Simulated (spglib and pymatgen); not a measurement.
The cell below is in an arbitrary setting: basis, origin, orientation and order of atoms are not standard.

```
LiNb3InCl9
1.0
    1.15490   -16.78244     6.89620
   -3.87828    -1.32340     8.46377
   -0.64541    -8.40775    -4.31259
Cl In Li Nb
18 2 2 6
Cartesian
 -0.06720 -23.21683   2.92216
 -1.46211 -16.08079   4.19354
 -3.13989 -22.03931   9.15279
 -2.47825  -3.62134   4.70154
 -0.98468  -4.41331   1.68699
 -1.57951 -22.95782   6.29077
 -2.97442 -15.82178   7.56215
 -3.69923  -2.51677   8.18922
 -2.56643  -9.43511   6.21370
 -1.76907 -16.95373  12.71213
  0.09827 -16.99930   1.33151
 -1.07285 -10.22708   3.19916
 -0.27572  -7.72670   0.94543
 -0.69606 -20.04157   3.68173
 -3.27538  -6.12172   6.95527
 -3.73015 -12.65505   8.17525
 -2.34556 -18.99704   6.80257
 -0.62714 -13.67713   2.08476
 -0.29526 -17.54495   9.39522
 -2.10094 -13.08591   5.40168
 -1.72739 -12.51580   9.60792
 -0.66881 -18.11506   5.18898
 -2.21038  -6.56296   1.94190
 -0.07182  -7.97156   3.38860
 -3.47928  -5.87686   4.51209
 -1.34072  -7.28546   5.95879
 -0.66986  -5.16887   4.02956
 -2.88125  -8.67955   3.87113
```

Q: What is the symmetry of this crystal? Give space group, standard cell and sites.

A: Triclinic, point group -1, Pearson symbol aP28; the primitive cell holds 28 atoms. Sites, in one of the equivalent choices of origin:

Space group P-1 (No. 2); a = 9.4036 Å, b = 9.4606 Å, c = 9.4713 Å, α = 119.25°, β = 104.88°, γ = 96.81°

```csv
atom,site,symmetry,x,y,z
Li,2i,1,0.6180,0.0480,0.1887
Nb,2i,1,0.1395,0.5714,0.2467
Nb,2i,1,0.1323,0.3453,0.8924
Nb,2i,1,0.1422,0.7005,0.0212
In,2i,1,0.3430,0.2680,0.4843
Cl,2i,1,0.0027,0.6521,0.7343
Cl,2i,1,0.3201,0.4018,0.1659
Cl,2i,1,0.3326,0.9626,0.0571
Cl,2i,1,0.0122,0.9182,0.1505
Cl,2i,1,0.0082,0.7630,0.4161
Cl,2i,1,0.6700,0.3367,0.4392
Cl,2i,1,0.6778,0.4446,0.0997
Cl,2i,1,0.2999,0.1545,0.7521
Cl,2i,1,0.3308,0.8234,0.3183
```

Coordinates from mp-570869 of the Materials Project (computed, not measured). Worked out with spglib and pymatgen to 0.01 Å.
